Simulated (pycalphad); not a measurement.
Source of the numbers: pycalphad with the COST 507 light-alloy database (1999); pressure 1 atm. The data set is of 1999 and partly superseded. Amounts are mole fractions of atoms.

Give the equilibrium state of Mg-5.4Zn-1.24Cu (at.%) at 625 K.

HCP_A3, fraction 0.925, with 1.8 Zn, <0.01 Cu at.%; LAVES_C36, fraction 0.075, with 50.0 Zn, 16.5 Cu at.%.

Give the equilibrium state of Mg-5.4Zn-1.24Cu (at.%) at 850 K.


```
T = 850.00 K, P = 101325 Pa, N = 1 mol of atoms
G = -39541 J/mol, H = 20067 J/mol, S = 70.13 J/(mol K)  (SER reference)
chemical potentials (J/mol): Mg -36827, Zn -75930, Cu -85411
phase             fraction      x(Mg)      x(Zn)      x(Cu)
LIQUID              0.7349     0.9118     0.0714     0.0169
HCP_A3              0.2651     0.9942     0.0058   5.82e-05
```

Database names, with the compositions (at.%) that they take in these runs: LAVES_C36: Zn 49-53 Mg 33 Cu 13-17. HCP_A3 is hcp.
